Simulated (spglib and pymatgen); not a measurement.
Simulated powder pattern, Cu Kα, λ = 1.54184 Å (kinematic, ideal powder, no thermal factors, no anomalous dispersion; the 14 strongest lines at most, above 1 %, up to 2θ = 90°):

```
2θ (°)  I/Imax (%)
------  ----------
12.95           24
13.02          100
27.10           67
29.66           33
30.91           56
31.07           30
31.70           31
33.68           49
33.79           74
34.53           47
40.62           36
40.74           41
41.05           28
42.64           51
```

**Question.** To which candidate does the pattern belong?
(A) CeP, Fm-3m (No. 225), a = b = c = 5.9248 Å, α = β = γ = 90.00°
(B) Ce2Br5, P2₁/m (No. 11), a = 7.9129 Å, b = 4.2405 Å, c = 13.6726 Å, α = γ = 90.00°, β = 90.95°
(C) CeO2, Fm-3m (No. 225), a = b = c = 5.4675 Å, α = β = γ = 90.00°
(D) RbBr, Fm-3m (No. 225), a = b = c = 6.9119 Å, α = β = γ = 90.00°

**Answer.** B, Ce2Br5, P2₁/m (No. 11), a = 7.9129 Å, b = 4.2405 Å, c = 13.6726 Å, α = γ = 90.00°, β = 90.95°

Other candidates: RbBr, DFT-relaxed, Materials Project mp-22867; CeO2, DFT-relaxed, Materials Project mp-20194; CeP, DFT-relaxed, Materials Project mp-2154.

The structure is the DFT-relaxed one (GGA, GGA+U or r2SCAN) of Materials Project entry mp-1104603. Analysis: spglib and pymatgen, 0.01 Å.
